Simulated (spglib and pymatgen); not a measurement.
Space group Cmcm (No. 63); a = 4.066 Å, b = 10.183 Å, c = 3.858 Å, α = β = γ = 90.00°

| atom | site | symmetry | x | y | z |
|---|---|---|---|---|---|
| Sc | 4c | m2m | 0.0000 | 0.1376 | 0.7500 |
| Ga | 4c | m2m | 0.0000 | 0.5808 | 0.2500 |

All Sc atoms are moved by 0.15 Å along [001], the rest is kept.

Q: Give the symmetry of the changed crystal and its independent sites.

A: Orthorhombic, point group mm2 (order 4, from 8), Pearson symbol oS8. (No energy is implied.) Sites in one of the equivalent settings:

Space group Cmc2₁ (No. 36); a = 4.0658 Å, b = 10.1828 Å, c = 3.8579 Å, α = 90.00°, β = 90.00°, γ = 90.00°

```
atom  site  symmetry       x       y       z
----  ----  --------  ------  ------  ------
Sc      4a       m..  0.0000  0.1376  0.7889
Ga      4a       m..  0.0000  0.5808  0.2500
```

The structure is the DFT-relaxed one (GGA, GGA+U or r2SCAN) of Materials Project entry mp-11411. (spglib and pymatgen; tolerance 0.01 Å.)
